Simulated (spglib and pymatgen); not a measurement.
**Cs2LiPrBr6: one structure**

The cell below is in an arbitrary setting: basis, origin, orientation and order of atoms are not standard.

```xyz
10
Lattice="-5.6998 -5.6998 0.0000 11.3996 11.3996 11.3996 0.0000 5.6998 -5.6998" Properties=species:S:1:pos:R:3 pbc="T T T"
Br     1.8722     1.9353     4.6691
Br    10.3607    10.5462    10.3689
Br     4.6609     4.7240     4.6691
Br     7.4496     7.6351    10.3689
Br    10.3607    13.3349     7.5802
Br     4.6609     7.6351     1.7579
Cs     7.5108    10.4850     7.5190
Cs     1.8110     4.7852     1.8192
Li    -1.0389     1.9353    -1.0308
Pr     4.6609     7.6351     4.6691
```

Problem. Reduce this cell to its standard setting and name the space group.

Solution. Cubic, point group m-3m, Pearson symbol cF40; the primitive cell holds 10 atoms. Sites, in one of the equivalent choices of origin:

Space group Fm-3m (No. 225); a = b = c = 11.3996 Å, α = β = γ = 90.00°

```json
[
 {"atom": "Cs", "site": "8c", "symmetry": "-43m", "x": "0.2500", "y": "0.2500", "z": "0.2500"},
 {"atom": "Li", "site": "4b", "symmetry": "m-3m", "x": "0.5000", "y": "0.5000", "z": "0.5000"},
 {"atom": "Pr", "site": "4a", "symmetry": "m-3m", "x": "0.0000", "y": "0.0000", "z": "0.0000"},
 {"atom": "Br", "site": "24e", "symmetry": "4m.m", "x": "0.0000", "y": "0.0000", "z": "0.2554"}
]
```

Structure: Materials Project mp-1111839, relaxed with DFT. (spglib and pymatgen; tolerance 0.01 Å.)
